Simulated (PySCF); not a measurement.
Gas-phase reaction: 2 B(CH3)3 + H2BNH2 → 3 BH2 + 5 CH3 + HNC

Computed with PySCF and rigid-rotor harmonic-oscillator thermochemistry at 1 bar. † marks an energy on the PBE0/def2-TZVP geometry and frequencies. MP2 and CCSD(T) freeze the core. Open shells (unrestricted): BH2 (multiplicity 2), CH3 (multiplicity 2); the rest are closed-shell singlets. H2BNH2: computed as isolated molecules; such fragments, hydroxides, amides, oligomers or adducts are transient or little studied in the gas. MP2 isn't extrapolated to the basis-set limit. CCSD(T) isn't extrapolated to the basis-set limit.

| level | ΔH°(298 K), kJ |
|---|---|
| CCSD(T)/def2-SVP† | ___ |
| M06-2X/def2-TZVP† | ___ |
| MP2/def2-TZVPP† | 2228 |
| PBE0/def2-QZVP† | 2209 |
| ωB97M-V/def2-TZVP† | 2246 |

Complete the blanks.


- CCSD(T)/def2-SVP†, ΔH°(298 K), kJ: 2145
- M06-2X/def2-TZVP†, ΔH°(298 K), kJ: 2207
